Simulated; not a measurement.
An input for the program (CaMoO4 (I4_1/a)):

```yaml
crystal:
  lattice:
    - [-2.6118, 2.6118, 5.71425]
    - [2.6118, -2.6118, 5.71425]
    - [2.6118, 2.6118, -5.71425]
  atoms:
    - { symbol: Ca, position: [0.75, 0.25, 0.5] }
    - { symbol: Ca, position: [0.0, 0.0, 0.0] }
    - { symbol: Mo, position: [0.25, 0.75, 0.5] }
    - { symbol: Mo, position: [0.5, 0.5, 0.0] }
    - { symbol: O, position: [0.57776, 0.98246, 0.89142] }
    - { symbol: O, position: [0.73246, 0.34104, 0.9047] }
    - { symbol: O, position: [0.09104, 0.68634, 0.10858] }
    - { symbol: O, position: [0.43634, 0.82776, 0.0953] }
    - { symbol: O, position: [0.17224, 0.26754, 0.60858] }
    - { symbol: O, position: [0.01754, 0.90896, 0.5953] }
    - { symbol: O, position: [0.65896, 0.56366, 0.39142] }
    - { symbol: O, position: [0.31366, 0.42224, 0.4047] }
kpoints:
  mp_grid: { grid: [6, 6, 6] }
hamiltonian:
  xc: lda
scf:
  occupations: { method: fixed }
gw:
  n_empty_bands: 106
  ecut_chi: 110
  qp_bands: [v1, c1]
  qp_kpoints: []
  bse:
    transition_bands: [v4, c3]
    qp_source: scissors
    spin: singlet
    broadening: 0.1
    e_max: 8
    de: 0.05
    n_excitons: 8
    scissors: 2.08
```

```sh
dft run input.yaml --threads 16 --pin off --max-ram 82944MiB --backend cuda --events-out ev --progress --plain --runs-dir out --devices 1 --max-vram 78GiB
```

**Question.** How long will it take on 1 × NVIDIA GB200 (shared by 2 runs) with 16 threads of Arm Neoverse V2, shared host, and how much memory?

It took 19 s; on shared hardware allow 9.3 s to 37 s. Peak host memory was 3.0 GiB. The sizes that set the cost: 3067 plane waves a state, 36 irreducible k points, 154 bands summed, 413 plane waves in the screening, 2644 rows in the electron-hole matrix and 7 SCF cycles.

The kernel grows as the square of the matrix size, and full diagonalisation as its cube.

[Paths, hosts, dates, memory and timing lines, banners, echoed tables and standing remarks are left out of the program output.]

[Logs are printed without paths, hosts, clocks, repeated set-up lines and the standing remarks that a program may print on its own settings, such as how far it seeks lower states.]

[Runs of the session that timed out or met a known fault of the program may be left out.]

[Cells called generated may have been cut or substituted from an entry of the Crystallography Open Database or the Materials Project.]

[Hosts, paths, dates, database ids (printed as entryN), source tags and the programs' standing remarks are cut or masked in the printed files.]
